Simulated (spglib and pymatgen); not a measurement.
Total pair distribution g(r) of the ideal crystal, all pairs weighted alike, broadened by a Gaussian of σ = 0.08 Å:

```
r (Å) | g(r)
      1.5 |  0.00
      1.6 |  0.03
      1.7 | ##### 0.33
      1.8 | ############## 0.91
      1.9 | ##################### 1.37
      2.0 | ####################### 1.55
      2.1 | ################## 1.23
      2.2 | ######### 0.58
      2.3 | ################ 1.04
      2.4 | ####################### 1.51
      2.5 | ############ 0.81
      2.6 | ###### 0.41
      2.7 | ######### 0.62
      2.8 | ###################### 1.47
      2.9 | ############################# 1.96
      3.0 | ############################## 2.00
      3.1 | ###################### 1.47
      3.2 | ######## 0.53
      3.3 | ###### 0.38
      3.4 | ############# 0.83
      3.5 | ######### 0.63
      3.6 | ###### 0.43
      3.7 | ############### 0.98
      3.8 | #################### 1.34
      3.9 | ################### 1.30
      4.0 | ############### 0.99
      4.1 | ############### 1.00
      4.2 | ################# 1.14
      4.3 | ############# 0.86
      4.4 | ############# 0.86
      4.5 | ################ 1.10
      4.6 | ############### 0.98
      4.7 | ############### 0.99
      4.8 | ############### 0.99
      4.9 | ############### 0.97
      5.0 | ################### 1.25
      5.1 | ################# 1.10
      5.2 | ################### 1.27
      5.3 | ################# 1.15
      5.4 | ############# 0.85
      5.5 | ########### 0.76
      5.6 | ############# 0.87
      5.7 | ############### 0.98
      5.8 | ################# 1.11
      5.9 | ################# 1.11
      6.0 | ############## 0.96
```

Problem. To which candidate does the pair distribution belong?
A. CaNb2O6, Pbcn (No. 60), a = 15.0815 Å, b = 5.8197 Å, c = 5.2575 Å, α = β = γ = 90.00°
B. DyNbO4, P2/c (No. 13), a = 5.1242 Å, b = 5.4388 Å, c = 5.3291 Å, α = γ = 90.00°, β = 95.58°
C. LiNbO3, P2₁/c (No. 14), a = 6.1867 Å, b = 8.2658 Å, c = 9.5093 Å, α = γ = 90.00°, β = 90.06°
D. DyNbO4, I4₁ (No. 80), a = b = 5.2527 Å, c = 11.1234 Å, α = β = γ = 90.00°

Solution. A, CaNb2O6, Pbcn (No. 60), a = 15.0815 Å, b = 5.8197 Å, c = 5.2575 Å, α = β = γ = 90.00°

Other candidates: DyNbO4, DFT-relaxed, Materials Project mp-1178380; LiNbO3, DFT-relaxed, Materials Project mp-1196213; DyNbO4, DFT-relaxed, Materials Project mp-1440576.

Structure: Materials Project mp-17101, relaxed with DFT. Worked out with spglib and pymatgen to 0.01 Å.
